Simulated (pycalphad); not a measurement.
# Phase fractions of Al-7.746Mg-3.492Cu (wt.%)

All values are pycalphad results on the COST 507 light-alloy database (1999) (1 atm), not direct measurements. These are 1990s assessments: newer ones move some temperatures and phases. Amounts are mole fractions of atoms. Kinetics are ignored, which matters at the lower temperatures.

| T (°C) | LIQUID | FCC_A1 | SPHASE | TAU |
|---|---|---|---|---|
| 627 | 1.000 | - | - | - |
| 587 | 0.561 | 0.439 | - | - |
| 547 | 0.254 | 0.746 | - | - |
| 507 | 0.101 | 0.899 | - | - |
| 467 | - | 0.969 | 0.031 | - |
| 427 | - | 0.956 | 0.044 | - |
| 307 | - | 0.856 | 0.006 | 0.138 |
| 267 | - | 0.840 | - | 0.160 |
| 227 | - | 0.828 | - | 0.172 |
| 187 | - | 0.816 | - | 0.184 |
| 147 | - | 0.806 | - | 0.194 |
| 107 | - | 0.797 | - | 0.203 |

Database names, with the compositions (at.%) that they take in these runs: SPHASE: Al 50 Mg 25 Cu 25; TAU: Al 51-53 Mg 39 Cu 7-9. FCC_A1 is fcc.
